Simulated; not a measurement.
Worked example: self-consistent single point of MnSi (P2_13, 8 atoms in the cell) in the unnamed code.

Method: PBE (plane waves, PAW; the unnamed code).

```yaml
crystal:
  lattice:
    - [4.48425, 0.00000, 0.00000]
    - [0.00000, 4.48425, 0.00000]
    - [0.00000, 0.00000, 4.48425]
  atoms:
    - { symbol: Mn, position: [0.36354, 0.13646, 0.86354], spin: 4.0 }
    - { symbol: Mn, position: [0.13646, 0.86354, 0.36354], spin: 4.0 }
    - { symbol: Mn, position: [0.86354, 0.36354, 0.13646], spin: 4.0 }
    - { symbol: Mn, position: [0.63646, 0.63646, 0.63646], spin: 4.0 }
    - { symbol: Si, position: [0.65422, 0.84578, 0.15422] }
    - { symbol: Si, position: [0.84578, 0.15422, 0.65422] }
    - { symbol: Si, position: [0.15422, 0.65422, 0.84578] }
    - { symbol: Si, position: [0.34578, 0.34578, 0.34578] }
```
(The spins are starting values, not results.)

Reference input (self-consistent single point, DFT, PBE, plane waves, default PAW files): basis.ecutwfc = 420 eV; kpoints.mp_grid.grid = 8 8 8; hamiltonian.xc = pbe; hamiltonian.pseudopotentials = {kind: paw} (the program's default PAW files); magnetization.spin_polarized = true; scf.occupations.method = gaussian; scf.occupations.width = 0.136 eV. This run's input differs from it in these lines:

Input for the unnamed code:
```diff
@@ -16,3 +16,3 @@
 basis:
-  ecutwfc: 420.0
+  ecutwfc: 250.0
 kpoints:
```

The program printed (abridged):

```
SCF iter   1: F=—  HF=-18142.443009 eV  |F-HF|=—  |Δ(HF+E_count)|=         —  Δρ=2.68e-1 (↑2.68e-1 ↓1.47e-1)  dr2=1.24e1  dr2_m=3.48e1  M=3.994 μB ∫|m|=4.966 μB  β_m=0.30  ethr=3.10e-3  ⟨swp⟩=6.9  Hψ=19631  notcnv=0
Mixer restart at iter 1: flushing history
all-band conjugate gradients solve this SCF's bands
preconditioner: auto → Kerker (q_TF=auto, 2.652 Å⁻¹)
spin=Collinear: Kerker preconditioning applied to the charge; magnetization (m = ρ↑ − ρ↓) channel mixes plain (no charge-response kernel on spin).
   [... lines left out ...]
SCF iter  11: F=—  HF=-18136.157793 eV  |F-HF|=—  |Δ(HF+E_count)|=   2.94e-9  Δρ=3.46e-6 (↑3.46e-6 ↓2.26e-6)  dr2=2.79e-8  dr2_m=3.65e-10  M=3.784 μB ∫|m|=4.343 μB  β_m=1.00  ethr=2.85e-10  ⟨swp⟩=2.1  Hψ=5918  notcnv=0  defer=679
SCF iter  12: F=-18136.157793 eV  HF=-18136.157793 eV  |F-HF|=8.80e-10  |Δ(HF+E_count)|=   2.66e-9  Δρ=6.42e-7 (↑6.42e-7 ↓4.20e-7)  dr2=9.96e-10  dr2_m=1.23e-11  M=3.784 μB ∫|m|=4.343 μB  ethr=3.67e-11  ⟨swp⟩=7.6  Hψ=18031  notcnv=0
SCF 1 converged in 12 iterations: F = -18136.157793 eV  dr2 = 9.96e-10
Magnetization: 3.7843 μB (39.8922 up, 36.1078 down)
Absolute magnetization: 4.3431 μB (∫|ρ↑−ρ↓|, with the PAW one-centre terms)
Spin contamination: 0.0626 ħ² per cell (⟨S²⟩ above its minimum at these occupations)
Per-site moments (μB) at R_I (Å): [(0.9536341864499224, 0.9312998833960908), (0.9536341864499228, 0.9312998833960908), (0.9536341864499224, 0.9312998833960908), (0.9536341864499224, 0.931299883396091), (-0.03456175414721789, 0.9312998833960908), [...]
Free energy (F): -18136.157793 eV
Internal energy: -18136.115413 eV  (E = F + TS)
E sigma→0 (E₀):  -18136.136603 eV
Entropy (-TS):   -0.042380 eV (-5.298 meV/atom)
Fermi energy:    16.455068 eV
--- Forces (eV/Å), atoms counted from 1 ---
  atom   1  Mn    -0.09242059     0.09242059    -0.09242059
   [... lines left out ...]
  atom   8  Si    -0.03889917    -0.03889917    -0.03889917
--- Stress (GPa, compression-positive) ---
        6.860658       0.000000      -0.000000
        0.000000       6.860658      -0.000000
       -0.000000       0.000000       6.860658
  P = ⅓ Tr σ = 6.8607 GPa (68.607 kbar)
  The stress holds the Pulay correction. Without it, at fixed plane waves, as pw.x and ABINIT print it: P = -61.2359 GPa
```

The run converged in 12 iterations. Against the reference run the free energy rises by 766 meV/atom, the pressure goes from 4.88 to 6.86 GPa, the largest force goes from 0.093 to 0.160 eV/Å and the size of the net moment stays at 0.47 μB/atom.

The starting cell comes from a database of computed structures (which also holds hypothetical and non-ambient phases and stackings), without a prior relaxation at this level. The moments shrank to a small part of their start, a low-spin state that need not be the lowest. The unnamed code's pressure includes its estimate of the finite-basis (Pulay) stress. Without the estimate this run gives -61.24 GPa. The cutoff lies below the one recommended for these files.

Cost on one core of a shared machine: roughly 40 s.
